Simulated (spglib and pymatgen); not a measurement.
**Ho4NiB14 structure problem**

A powder of Ho4NiB14 is tetragonal.

Simulated powder pattern, Co Kα, λ = 1.79026 Å (kinematic, ideal powder, no thermal factors, no anomalous dispersion; the 18 strongest lines at most, above 1 %, up to 2θ = 90°):

| 2θ (°) | I/Imax (%) |
|---|---|
| 27.83 | 65 |
| 28.80 | 30 |
| 32.28 | 86 |
| 35.26 | 10 |
| 40.48 | 38 |
| 41.18 | 13 |
| 43.14 | 100 |
| 46.30 | 19 |
| 50.43 | 18 |
| 54.89 | 26 |
| 57.50 | 15 |
| 61.68 | 29 |
| 63.67 | 11 |
| 65.57 | 8.5 |
| 67.50 | 23 |
| 68.98 | 32 |
| 70.86 | 12 |
| 89.33 | 23 |

### Question
What lattice and cell parameters give these lines?

### Answer
Centring P, a = b = 7.1996 Å, c = 7.4440 Å, α = β = γ = 90.00°. Lines: 27.83° (002), 28.80° (200), 32.28° (210), 35.26° (211), 40.48° (202), 41.18° (220), 43.14° (212), 46.30° (310), 50.43° (222), 54.89° (312), 57.50° (004), 61.68° (410), 63.67° (330), 65.57° (204), 67.50° (214), 68.98° (412), 70.86° (332), 89.33° (414). The structure behind the pattern has space group P4/mnc (No. 128); the lines alone need not fix it.

The structure is the DFT-relaxed one (GGA, GGA+U or r2SCAN) of Materials Project entry mp-505720. Analysis: spglib and pymatgen, 0.01 Å.
